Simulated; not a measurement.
# Stack of H-GeGe-H chair under antimonene, shifted by two thirds of the diagonal in a perpendicular field

What dipole does a perpendicular field induce in the stack of H-GeGe-H chair under antimonene, shifted by two thirds of the diagonal, and does the gap follow? A positive field points along +c.

Method: plane-wave DFT, PBE-D3(BJ), built-in PAW.

Most raw output is cut from this account.

## Step 1: Starting point

The cell holds 6 atoms: 2 H, 2 Ge and 2 Sb. Cell: a = 4.040 Å, b = 4.040 Å, c = 47.220 Å, α = 90.0°, β = 90.0°, γ = 120.0°. Regions: layer 1: H-GeGe-H chair, 4 atoms (2 H and 2 Ge); layer 2: antimonene, 2 atoms (2 Sb). Vacuum lies along c.

Structure file:

```cif
data_structure
_symmetry_space_group_name_H-M 'P 1'
_symmetry_Int_Tables_number 1
_cell_length_a 4.0400
_cell_length_b 4.0400
_cell_length_c 47.2200
_cell_angle_alpha 90.000
_cell_angle_beta 90.000
_cell_angle_gamma 120.000
_cell_volume 667.45
loop_
_atom_site_label
_atom_site_type_symbol
_atom_site_fract_x
_atom_site_fract_y
_atom_site_fract_z
_atom_site_occupancy
H1 H 0.66667 0.33333 0.41402 1
Ge2 Ge 0.66667 0.33333 0.44600 1
Ge3 Ge 0.33333 0.66667 0.46294 1
H4 H 0.33333 0.66667 0.49492 1
Sb5 Sb 0.33333 0.66667 0.55104 1
Sb6 Sb 0.00000 0.00000 0.58598 1
```

## Step 2: Relaxation

The starting cell is a guess, so the in-plane lattice and the atoms are relaxed first, with the slab cut off from its images along the normal.

Input file input.yaml:

```yaml
crystal:
  lattice:
    - [4.04, 0.0, 0.0]
    - [-2.02, 3.4987426313, 0.0]
    - [0.0, 0.0, 47.2200000017]
  atoms:
    - { symbol: H, position: [0.6666666667, 0.3333333333, 0.4140194833] }
    - { symbol: Ge, position: [0.6666666667, 0.3333333333, 0.4459974587] }
    - { symbol: Ge, position: [0.3333333333, 0.6666666667, 0.4629394324] }
    - { symbol: H, position: [0.3333333333, 0.6666666667, 0.4949174079] }
    - { symbol: Sb, position: [0.3333333333, 0.6666666667, 0.5510376959] }
    - { symbol: Sb, position: [0.0, 0.0, 0.5859805167] }
  periodic: [true, true, false]
kpoints:
  mp_grid: { grid: [12, 12, 1] }
hamiltonian:
  xc: pbe
  dispersion: d3bj
scf:
  occupations: { method: fermi_dirac, width: 0.05 }
  convergence: { dr2_threshold: 1.0e-09 }
relax:
  f_tol: 0.004
  max_steps: 90
  cell: {}
output:
  write_potential: true
  write_density: true
  volumetric_format: npy
```

On the command line:

```sh
> dft run input.yaml --threads 2 --pin off --max-ram 3072MiB --backend cpu --events-out ev --progress --plain --runs-dir out
```

It took 3.5 min on 2 threads of Intel Xeon at 2.70GHz, shared host; peak memory 1 GiB; 6.8 min of CPU time.

Relaxation path:

```tsv
step	energy less that of the first step (eV)	largest force component (eV/Å)	volume (Å³)
1	0.0000	1.1494	667.45
2	-0.0631	0.2209	672.80
3	-0.0737	0.0922	671.18
4	-0.0744	0.0221	670.36
5	-0.0745	0.0077	670.75
6	-0.0745	0.0008	670.96
7*	-0.0747	0.0007	670.96
```

Relaxation steps marked * repeat the geometry before them on a plane-wave basis chosen anew for their cell, so energy and pressure can jump there.

Forces are held to the 6 operations that the run works with; a distortion that breaks them can't arise in this run.

```tsv
cell as run	before	after	change
a (Å)	4.040	4.051	+0.3 %
b (Å)	4.040	4.051	+0.3 %
```

The atoms that moved most (Å, along periodic axes as changes of fractional coordinates times the final cell, across vacuum about the mean position):

```tsv
atom	dx	dy	dz	length
Sb6	0.000	0.000	0.271	0.271
Sb5	0.000	0.000	0.263	0.263
Ge3	0.000	0.000	-0.165	0.165
H1	0.000	0.000	-0.144	0.144
H4	0.000	0.000	-0.122	0.122
Ge2	0.000	0.000	-0.103	0.103
```

The relaxed structure:

```xyz
6
Lattice="4.0506 0.0000 0.0000 -2.0253 3.5079 0.0000 0.0000 0.0000 47.2200" Properties=species:S:1:pos:R:3
H     2.0253    1.1693   19.4061
Ge    2.0253    1.1693   20.9569
Ge    0.0000    2.3386   21.6949
H     0.0000    2.3386   23.2480
Sb    0.0000    2.3386   26.2834
Sb    0.0000    0.0000   27.9407
```

The lattice constant a goes from 4.040 to 4.051 Å.

## Step 3: Atoms held, field 0, start network

A sawtooth potential applies the field, turning back in the middle of the vacuum. With the dipole correction the typed value is the field outside the slab. The induced dipole is small, so the SCF threshold is tight.

The cell differs from the one that the last finished run ended in (c 47.220 → 26.535 Å).

Input file input.yaml:

```yaml
crystal:
  lattice:
    - [4.050595228, 0.0, 0.0]
    - [-2.025297614, 3.5079183679, 0.0]
    - [0.0, 0.0, 26.5345430237]
  atoms:
    - { symbol: H, position: [0.6666666667, 0.3333333333, 0.3391805162] }
    - { symbol: Ge, position: [0.6666666667, 0.3333333333, 0.3976237525] }
    - { symbol: Ge, position: [0.3333333333, 0.6666666667, 0.4254368676] }
    - { symbol: H, position: [0.3333333333, 0.6666666667, 0.4839680868] }
    - { symbol: Sb, position: [0.3333333333, 0.6666666667, 0.5983603112] }
    - { symbol: Sb, position: [0.0, 0.0, 0.6608194838] }
kpoints:
  mp_grid: { grid: [12, 12, 1] }
  band_path:
    path: [[0, 0, 0], [0.5, 0, 0], [0.33333333, 0.33333333, 0], [0, 0, 0]]
    npoints: 16
hamiltonian:
  xc: pbe
  dispersion: d3bj
scf:
  occupations: { method: fermi_dirac, width: 0.02585 }
  convergence: { dr2_threshold: 1.0e-10 }
efield:
  axis: 3
  dipole_correction: true
  ramp_position: 0.97
  ramp_width: 0.06
  amplitude: 0
output:
  dos: { projected: true, e_range: [-6, 5] }
  write_potential: true
  write_density: true
  volumetric_format: npy
  elf: true
```

Run time: 37 s. Hardware: 2 threads; peak memory 0.82 GiB.

This step gave:

```yaml
dipole_along_the_normal: 0.005781 e·Å
gap_along_the_path: 0.8885 eV
smallest_direct_gap_along_the_path: 0.8885 eV
step_between_the_vacuum_levels: -0.07363 eV
ionisation_energy_upper_face: 4.648 eV
electron_affinity_upper_face: 3.759 eV
ionisation_energy_lower_face: 4.721 eV
gap_the_smaller_of_path_and_mesh: 0.8885 eV
```

Running mean over a fixed 2.5 Å (it still follows the layers) of the planar mean; the ramp of the sawtooth is left out. Table of electron's electrostatic potential energy less the Fermi level by z:

```tsv
z (Å)	electron's electrostatic potential energy less the Fermi level (eV)
3.5	4.27
4.0	4.27
4.5	4.27
5.0	4.27
5.5	4.27
6.0	4.27
6.5	4.26
7.0	4.23
7.5	4.09
8.0	3.67
8.5	3.15
9.0	1.79
9.5	-0.578
10.0	-3.20
10.5	-4.85
11.0	-5.37
11.5	-4.46
12.0	-2.45
12.5	0.192
13.0	2.17
13.5	2.92
14.0	2.44
14.5	1.05
15.0	-0.847
15.5	-2.68
16.0	-4.34
16.5	-5.44
17.0	-5.31
17.5	-4.06
18.0	-2.34
18.5	-0.458
19.0	1.52
19.5	3.15
20.0	3.90
20.5	4.12
21.0	4.17
21.5	4.19
22.0	4.19
22.5	4.19
23.0	4.19
```

The density of states has structure finer than the step of the table below, so its rows give means over 0.25 eV, whole bins alone (the curve runs from -6 to 2.41 eV). Peaks (eV: height): -4.040: 6.61, -3.770: 15.5, -3.380: 10.0, -3.240: 11.4, -1.150: 6.49, 1.360: 5.67, 2.050: 8.35.

The density of states by energy, zero at the Fermi level of the run, which the smearing sets inside the gap; means over each step:

```tsv
energy (eV)	density of states (states/eV a cell)
-4.50	0
-4.25	2.96
-4.00	3.39
-3.75	5.20
-3.50	4.95
-3.25	5.38
-3.00	2.30
-2.75	3.18
-2.50	2.45
-2.25	3.14
-2.00	4.07
-1.75	2.68
-1.50	2.52
-1.25	2.90
-1.00	2.17
-0.75	0.545
-0.50	0.185
-0.25	0
0.00	0
0.25	0
0.50	0.00950
0.75	0.698
1.00	2.04
1.25	3.17
1.50	2.68
1.75	2.11
2.00	4.10
2.25	2.77
```

Projected DOS per atom over height of the atomic layer and energy from the Fermi level. Layers: H Ge Ge H Sb Sb from below.

Ten even steps from '_' (0.00 states/eV) to '@' (1.30 states/eV), each cell a mean:
```
__::::__####
__++**__====
__::::__####
________%%%%
________::::
____________
____________
____________
____..__....
__::::__@@@@
__::::__****
__--==__@@@@
__++++__++++
__----__**##
--++++----==
++@@%%==****
::****::##**
..++**::....
____________
____________
____________
____________
```
Columns: height of the atomic layer (Å) from 9 to 17.5 (not evenly spaced); rows upwards: energy from the Fermi level (eV) from -5.96 to 2.41.

Electronic bands along the path, in eV, zero at the Fermi level of the run, which the smearing sets inside the gap:

```tsv
point	band 27	band 28	band 29	band 30	band 31	band 32	band 33	band 34
Γ	-0.66	-0.66	-0.45	-0.45	0.44	1.29	2.32	2.32
halfway	-3.11	-1.57	-1.46	-1.15	0.78	1.65	2.94	3.00
M	-3.38	-2.17	-2.13	-2.09	1.07	1.28	1.78	3.00
halfway	-3.53	-3.11	-2.70	-2.11	1.33	2.35	2.55	3.03
K	-3.86	-3.70	-2.47	-2.37	0.77	2.80	2.86	3.81
halfway	-3.16	-2.43	-2.23	-1.13	1.59	2.19	3.07	3.18
Γ	-0.66	-0.66	-0.45	-0.45	0.44	1.29	2.32	2.32
```

Valence density in the ca plane at fractional y = 0.667, with atoms of Ge and H and Sb within 0.2 Å of it. It is the smooth field of the valence electrons, not physical close to the nuclei.

Values in e/Å³, 6 rows by 16 columns, each cell a mean:
```
 0  0  0  0  0  0  0  0  0  0  0  0  0  0  0  0
 0  0  0  0  0  0  0  0  0  0  0  0  0  0  0  0
 0  0  0  0  0  1  0  0  0  1  0  0  0  0  0  0
 0  0  0  0  4 12  1  0  0  9  2  0  0  0  0  0
 0  0  0  0  2  6  1  0  0  6  1  0  0  0  0  0
 0  0  0  0  0  0  0  0  0  0  0  0  0  0  0  0
```
Columns run along c (16.0 Å, from fractional 0.24 to 0.84 of the cell), rows up along a (4.1 Å). Atoms in or near the plane, at fractional coordinates: Ge at (0.43, 0.33), H at (0.48, 0.33), Sb at (0.60, 0.33).

ELF in the ca plane at fractional y = 0.667, with atoms of Ge and H and Sb within 0.2 Å of it. It is the smooth field of the valence electrons, not physical close to the nuclei.

Ten even steps from '0' (0.00 × 1e-1) to '9' (9.96 × 1e-1), each cell a mean:
```
00000000000000001355422345541000000112334444
00000000000000002466532334431000000000123444
00000000000000001355422345531000000012234444
00000000000000000122112466642222001355445554
00000000000000000000002465433577302665433554
00000000000000000000002443224799613663112343
00000000000000000000002431003899823652001232
00000000000000000000002431003899823652000232
00000000000000000000002442124799713653112343
00000000000000000000002465433578302665333454
00000000000000000011112466643222001455445554
```
Columns run along c (16.0 Å, from fractional 0.07 to 0.67 of the cell), rows up along a (4.1 Å). Atoms in or near the plane, at fractional coordinates: Ge at (0.43, 0.33), H at (0.48, 0.33), Sb at (0.60, 0.33).

Electrostatic potential energy in the ca plane at fractional y = 0.667, with atoms of Ge and H and Sb within 0.2 Å of it. With pseudopotentials it is smooth inside the atoms' cores, unlike the true potential.

Ten even steps from '0' (-28 eV) to '9' (4 eV), each cell a mean:
```
99999999998888899999999999988877889999999999
99999999998778999999999999998766789999999999
99999999998888899999999999998877789999999999
99999999999888889999999988778888899999999999
99999999999875468999999874336788999999999999
99999999999730016878999740002689999999999999
99999999998500003316999610000489999999999999
99999999998500003305999610000489999999999999
99999999998720015778999730001689999999999999
99999999999864458999999863235789999999999999
99999999999888889999999987778888899999999999
```
Columns run along c (16.0 Å, from fractional 0.24 to 0.84 of the cell; values clipped at the 3rd and 97th percentile), rows up along a (4.1 Å). Atoms in or near the plane, at fractional coordinates: Ge at (0.43, 0.33), H at (0.48, 0.33), Sb at (0.60, 0.33).

The gap is 0.89 eV, with the valence edge 4.65 eV and the conduction edge 3.76 eV under the upper vacuum level. Spin-orbit coupling, left out in this run, matters for the bands of elements this heavy.

## Step 4: Atoms held, field 0.1 V/Å

Changes to input.yaml since step 3:

```diff
@@ -26,7 +26,6 @@
   dipole_correction: true
-  ramp_position: 0.97
-  ramp_width: 0.06
-  amplitude: 0
+  ramp_position: 0.9657
+  ramp_width: 0.1093
+  amplitude: 0.1
 output:
-  dos: { projected: true, e_range: [-6, 5] }
   write_potential: true
@@ -34,2 +33 @@
   volumetric_format: npy
-  elf: true
```

Elapsed: 24 s, on 2 threads; peak memory 0.72 GiB; 48 s of CPU time.

The dipole is 0.0730 e·Å, 0.0672 e·Å from its value without field, and the gap 0.748 eV.

## Step 5: Atoms held, field -0.1 V/Å

Changes to input.yaml since step 4:

```diff
@@ -28,3 +28,3 @@
   ramp_width: 0.1093
-  amplitude: 0.1
+  amplitude: -0.1
 output:
```

Run time: 30 s. Hardware: 2 threads; peak memory 0.71 GiB.

The dipole is -0.0614 e·Å, -0.0672 e·Å from its value without field, and the gap 1.028 eV.

## Step 6: Response, atoms held

This step: plane-wave DFT, PBE-D3(BJ), built-in PAW; response to a field along the normal, atoms held.

The dipoles give the slope, and the difference of two potentials shows where the field is screened.

This step gave:

* equivalent conductor thickness p/(ε₀AE): 8.555 Å
* distance between the outer atoms: 8.535 Å

The dipole of the cell by applied field:

```tsv
applied field (V/Å)	dipole of the cell (e·Å)
-0.1000	-0.0614
0.0000	0.00578
0.1000	0.0730
```

Local field over the applied field, running mean. From the potentials at -0.1 and 0.1 V/Å; running mean over 2.8 Å. Table of local field over applied field by z:

```tsv
z (Å)	local field over applied field
4.5	1.000
5.0	0.999
5.5	0.998
6.0	0.995
6.5	0.984
7.0	0.954
7.5	0.886
8.0	0.775
8.5	0.648
9.0	0.507
9.5	0.348
10.0	0.212
10.5	0.147
11.0	0.131
11.5	0.139
12.0	0.209
12.5	0.321
13.0	0.411
13.5	0.440
14.0	0.425
14.5	0.367
15.0	0.264
15.5	0.147
16.0	0.0552
16.5	0.0152
17.0	0.0239
17.5	0.0833
18.0	0.200
18.5	0.353
19.0	0.518
19.5	0.676
20.0	0.814
20.5	0.909
21.0	0.960
21.5	0.983
22.0	0.993
```

The induced electron density oscillates, so the rows of the table below give means over windows of 1 Å about each position, cut where the curve ends. Its maxima inside the range that stand out by 2 % of the span (Å: e/Å³ per V/Å): 8.8: 0.00317, 10.3: 0.00241, 12.1: -1.4e-4, 14.7: 0.00278. Its minima: 9.7: 3.8e-4, 11.5: -0.00216, 13.0: -0.00261, 18.9: -0.00319.

Electrons, planar mean, per unit field. The induced electron density by z; means over each step:

```tsv
z (Å)	induced electron density (e/Å³ per V/Å)
5	1.9e-6
6	2.2e-5
7	2.1e-4
8	0.00142
9	0.00228
10	0.00132
11	-3.1e-4
12	-8.3e-4
13	-0.00194
14	9.7e-4
15	0.00198
16	6.2e-4
17	-3.0e-4
18	-0.00142
19	-0.00278
20	-0.00101
21	-1.9e-4
22	-3.2e-5
```

The smaller of the gaps on the path and on the k-mesh, counted as 0 under 0.03 eV. The gap by applied field:

```tsv
applied field (V/Å)	gap (eV)
-0.1000	1.03
0.0000	0.888
0.1000	0.748
```

By hand: between -0.1 and 0.1 V/Å the dipole changes by 0.1344 e·Å, a slope of 0.6718 e·Å²/V. A perfect conductor of thickness t has p = ε₀AEt, so t = 180.95 × 0.6718 / 14.209 = 8.55 Å (e/ε₀ = 180.95 V·Å, A in Å²).

The induced dipole is that of a conductor 8.55 Å thick.

## Step 7: Outcome

```yaml
gap_without_field: 0.889 eV
ionisation_energy_upper_face: 4.65 eV
electron_affinity_upper_face: 3.76 eV
step_between_the_vacuum_levels: -0.0736 eV
equivalent_conductor_thickness_atoms_held: 8.55 Å
```

The induced dipole equals that of a perfect conductor 8.55 Å thick, while the outer atoms lie 8.53 Å apart; an out-of-plane ε follows only once a thickness t is chosen, by 1 − 1/ε = 8.55 Å / t. The two faces differ: the vacuum level above lies 0.07 eV lower than the one below. The gap goes from 0.89 eV to 1.03 eV at -0.1 V/Å. With the field reversed the gap is 0.75 eV at 0.1 V/Å. Semilocal functionals give gaps that are too small, and excitons are not included. Spin-orbit coupling is left out, which matters for the bands of elements this heavy.

[Logs are printed without paths, hosts, clocks, repeated set-up lines and the standing remarks that a program may print on its own settings, such as how far it seeks lower states.]

[Hosts, paths, dates, database ids (printed as entryN), source tags and the programs' standing remarks are cut or masked in the printed files.]

[Maps of the electrostatic potential energy from the program leave out the sawtooth potential of an applied field or a dipole correction, so their vacuum need not be flat; planar profiles and work functions include it.]

[The density of states shown here was stored with 400 of the rows of the run's finer table, so its peaks can read low, often by over a quarter, or be missed, and its means over a window can be off by a tenth or more.]
